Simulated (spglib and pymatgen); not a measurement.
```cif
data_F24Lu4Rb12
_chemical_formula_sum 'Rb12 Lu4 F24'
_space_group_name_H-M_alt 'Fm-3m'
_space_group_IT_number 225
_space_group_name_Hall '-F 4 2 3'
_cell_length_a 9.41558
_cell_length_b 9.41558
_cell_length_c 9.41558
_cell_angle_alpha 90.000
_cell_angle_beta 90.000
_cell_angle_gamma 90.000
loop_
_atom_site_label
_atom_site_type_symbol
_atom_site_symmetry_multiplicity
_atom_site_Wyckoff_symbol
_atom_site_fract_x
_atom_site_fract_y
_atom_site_fract_z
_atom_site_occupancy
Rb1 Rb 8 c 0.25000 0.25000 0.25000 1
Rb2 Rb 4 b 0.50000 0.50000 0.50000 1
Lu1 Lu 4 a 0.00000 0.00000 0.00000 1
F1 F 24 e 0.00000 0.00000 0.22201 1
```

With the formal charges Rb +1, Lu +3, F -1, give the electrostatic site potentials and the Ewald energy per formula unit.

Ewald energy -87.94 eV per Rb3LuF6 (-8485 kJ/mol). Potentials: Rb (8c) -8.18 V, Rb (4b) -10.84 V, Lu (4a) -28.01 V, F (24e) 10.78 V (zero of potential: the cell average). This is the point-charge term alone, without repulsion, polarisation or covalency.

The structure is the DFT-relaxed one (GGA, GGA+U or r2SCAN) of Materials Project entry mp-1206967. Analysis: spglib and pymatgen, 0.01 Å.
